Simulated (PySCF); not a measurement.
Gas-phase reaction: 2 InH3 + InI3 → 3 InI + 3 H2

Method: PySCF energies plus ideal-gas RRHO corrections (1 bar). † marks an energy on the PBE0/def2-TZVP geometry and frequencies; other levels use their own. CCSD(T) freezes the core. All species are closed-shell singlets. I, In: scalar-relativistic def2 core potential, no spin-orbit coupling. InH3: computed as isolated molecules; such fragments, hydroxides, amides, oligomers or adducts are transient or little studied in the gas. CCSD(T) isn't extrapolated to the basis-set limit; its ΔH°(298 K) is -199.9 kJ in def2-SVP and -206.4 kJ in def2-TZVPP. The harmonic model lacks anharmonicity and excited electronic states, which grow with temperature; levels with a mode under 35 cm⁻¹ are left out. Soft modes under 120 cm⁻¹ make the harmonic entropy rough for InI3.

```json
[
 {"level": "BLYP/def2-TZVP†", "ΔE electronic, kJ": "-342", "ΔH°(298 K), kJ": "-338", "ΔS°(298 K), J/K": "337", "ΔG°(800 K), kJ": "-611"},
 {"level": "CCSD(T)/def2-SVP†", "ΔE electronic, kJ": "-204", "ΔH°(298 K), kJ": "-200", "ΔS°(298 K), J/K": "337", "ΔG°(800 K), kJ": "-472"},
 {"level": "CCSD(T)/def2-TZVPP†", "ΔE electronic, kJ": "-210", "ΔH°(298 K), kJ": "-206", "ΔS°(298 K), J/K": "337", "ΔG°(800 K), kJ": "-479"},
 {"level": "HF/def2-TZVP†", "ΔE electronic, kJ": "-212", "ΔH°(298 K), kJ": "-208", "ΔS°(298 K), J/K": "337", "ΔG°(800 K), kJ": "-481"},
 {"level": "PBE/def2-SVP", "ΔE electronic, kJ": "-254", "ΔH°(298 K), kJ": "-249", "ΔS°(298 K), J/K": "335", "ΔG°(800 K), kJ": "-519"},
 {"level": "PBE/def2-TZVP†", "ΔE electronic, kJ": "-261", "ΔH°(298 K), kJ": "-257", "ΔS°(298 K), J/K": "337", "ΔG°(800 K), kJ": "-529"},
 {"level": "PBE0/def2-QZVP†", "ΔE electronic, kJ": "-213", "ΔH°(298 K), kJ": "-209", "ΔS°(298 K), J/K": "337", "ΔG°(800 K), kJ": "-482"},
 {"level": "ωB97M-V/def2-TZVP†", "ΔE electronic, kJ": "-189", "ΔH°(298 K), kJ": "-185", "ΔS°(298 K), J/K": "337", "ΔG°(800 K), kJ": "-457"},
 {"level": "ωB97X-V/def2-TZVP†", "ΔE electronic, kJ": "-166", "ΔH°(298 K), kJ": "-162", "ΔS°(298 K), J/K": "337", "ΔG°(800 K), kJ": "-435"}
]
```
ΔH° is lowest at BLYP/def2-TZVP† and highest at ωB97X-V/def2-TZVP†. No reference value is set beside these.
